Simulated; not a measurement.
Sn(H)(Me)(NH2)2 (CH8N2Sn), SMILES [CH3][SnH]([NH2])[NH2].

Coordinates come from a B3LYP-D3(BJ)/def2-SVP optimisation. The structure was generated by enumeration; whether it is a known compound was not checked. The def2 effective core potentials stand for the cores of Sn; spin–orbit coupling is left out. The values are those of a single conformer.

Two levels are set side by side: PBE/def2-SVPD and PBE0/def2-SVPD. Energy differences of separate SCF runs at the same geometry; the states with an electron removed or added have multiplicity 2 and 2. Differences are taken from unrounded values.

```
quantity                            PBE
---------------------------------  ----
vertical ionisation energy (eV)    8.42
vertical singlet–triplet gap (eV)  4.42
```

Problem. These are the PBE values. What does PBE0 give? (An estimate is asked for; the answer gives what the named calculation found.)

Solution. 
```csv
quantity,PBE0,PBE minus PBE0
vertical ionisation energy (eV),8.66,-0.24
vertical singlet–triplet gap (eV),4.80,-0.38
```
